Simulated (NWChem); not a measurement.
C=C(F)[SiH3] (C$_{2}$H$_{5}$FSi), optimised at PBE-D3(BJ)/def2-SVP with NWChem:

```
Property                           Value
---------------------------------  -----
highest occupied level (eV)        -6.39
orbital gap (eV)                    5.11
dipole (D)                          1.10
highest harmonic frequency (cm⁻¹)   3201
zero-point energy (kcal/mol)        36.0
```

Q: One F atom is replaced by Cl, giving ClC(=C)[SiH3] (C2H5ClSi), optimised at the same level. How do these values move?

A: 
| quantity | new value | change |
|---|---|---|
| highest occupied level (eV) | -6.34 | +0.05 |
| orbital gap (eV) | 4.73 | -0.38 |
| dipole (D) | 1.16 | +0.06 |
| highest harmonic frequency (cm⁻¹) | 3177 | -24 |
| zero-point energy (kcal/mol) | 35.2 | -0.8 |
